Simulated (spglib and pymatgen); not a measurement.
## VS2: one structure

Space group P-1 (No. 2); a = b = 3.263 Å, c = 11.254 Å, α = 83.41°, β = 88.12°, γ = 60.00°

```tsv
atom	site	symmetry	x	y	z
V	1f	-1	0.5000	0.0000	0.5000
S	2i	1	0.1522	0.7243	0.3724
```

Question: Which reflections appear in the electron diffraction pattern down [211]?

Answer: one of each Friedel pair, out to 0.96 1/Å (kinematic intensities, thin crystal, no double diffraction; above 0.5 % of the strongest):

```
hkl      g (1/Å)  d (Å)  I (%)
-------  -------  -----  -----
0 1 -1     0.377  2.653     75
1 0 -2     0.392  2.551    100
1 1 -3     0.463  2.159     16
1 -1 -1    0.614  1.628     44
0 2 -2     0.754  1.326    1.6
2 0 -4     0.784  1.275     10
1 -2 0     0.941  1.063    5.0
2 -1 -3    0.959  1.043     13
```

Coordinates from mp-1178763 of the Materials Project (computed, not measured). Worked out with spglib and pymatgen to 0.01 Å.
